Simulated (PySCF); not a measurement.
Gas-phase reaction: 3 SiHF + CH3CHF2 + 2 C3H4 (allene) = 3 CH3SiH2 + 5 CF

Energies from PySCF (xtb for GFN2), thermal terms from the rigid-rotor harmonic-oscillator model, ideal gas at 1 bar. † marks an energy on the PBE0/def2-TZVP geometry and frequencies; other levels use their own. Open shells (unrestricted): CH3SiH2 (multiplicity 2), CF (multiplicity 2); the rest are closed-shell singlets. GFN2 has no spin-polarisation term. Spin-orbit splitting is ignored; it lowers the true energy and changes the entropy of CF. SiHF, CH3SiH2: computed as isolated molecules; such fragments, hydroxides, amides, oligomers or adducts are transient or little studied in the gas.

BLYP/def2-TZVP† gives ΔH°(298 K) = 2174 kJ.

Question: What do GFN2-xTB, PBE/def2-TZVP†, M06-2X/def2-TZVP† give?

Answer: GFN2-xTB: 2983 kJ; PBE/def2-TZVP†: 2207 kJ; M06-2X/def2-TZVP†: 2227 kJ. For scale, ΔH°(298 K) is 2174 kJ at this level, 2228 kJ at ωB97M-V/def2-TZVP†, and runs from 1652 to 2983 kJ over the 20 levels computed.
